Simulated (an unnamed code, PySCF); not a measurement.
Bond stretch in Br2, singlet.

- MRCISD+Q = FIC MRCISD+Q on CASSCF(14,8)/cc-pVTZ, cores with 3d frozen (unnamed code)
- UHF/STO-3G = unrestricted Hartree-Fock/STO-3G run with PySCF
- CASSCF(14,8)/cc-pVTZ (unnamed code)
- UCCSD = CCSD on UHF/cc-pVTZ, cores with 3d frozen in the unnamed code
- RKS-B3LYP/6-31G* = restricted B3LYP/6-31G*, spherical d (PySCF 2.14.0)

Energies are in eV, each relative to the lowest point of its own curve near equilibrium.

```csv
R / Å,MRCISD+Q,UHF/STO-3G,"CASSCF(14,8)",UCCSD,RKS-B3LYP/6-31G*
1.72,7.036,9.490,7.243,6.985,7.313
1.83,3.801,5.215,3.972,3.755,3.990
1.93,1.997,___,2.134,1.957,2.125
2.01,1.086,1.476,1.197,1.053,1.176
2.11,0.408,0.523,0.486,0.385,0.461
2.21,0.083,0.085,0.128,0.073,0.107
2.28,0.000,0.000,0.021,0.000,0.008
2.36,0.006,0.067,0.000,___,0.000
2.40,0.038,0.152,0.019,0.060,0.028
2.50,0.180,0.466,0.126,___,0.163
2.69,0.570,___,0.447,0.756,0.569
2.88,0.979,1.206,0.789,1.237,1.040
3.02,1.241,1.321,1.006,1.485,1.380
3.47,1.752,1.463,1.414,1.795,2.282
3.80,1.893,1.468,1.518,1.830,2.740
4.08,1.941,1.469,1.550,1.837,3.015
4.52,1.967,1.473,1.564,1.843,___
4.97,1.972,1.474,1.564,1.849,3.465
5.54,1.973,1.476,1.562,1.854,3.578
6.10,1.972,1.476,1.560,1.856,3.636
6.80,1.972,1.477,1.558,1.857,___
7.94,1.971,1.477,1.557,1.858,3.714
9.13,1.971,1.477,1.557,1.859,3.739
```

Q: What belongs in the gaps?

A: 
- 1.93, UHF/STO-3G: 2.748
- 2.36, UCCSD: 0.020
- 2.50, UCCSD: 0.245
- 2.69, UHF/STO-3G: 0.942
- 4.52, RKS-B3LYP/6-31G*: 3.299
- 6.80, RKS-B3LYP/6-31G*: 3.677

The unrestricted determinant behind UHF/STO-3G, UCCSD is spin-contaminated at 2.50 to 9.13 Å (<S²> up to 1.0, against 0.00 for a pure singlet). The restricted form behind RKS-B3LYP/6-31G* keeps the bonding electrons paired and can't separate into open-shell fragments.
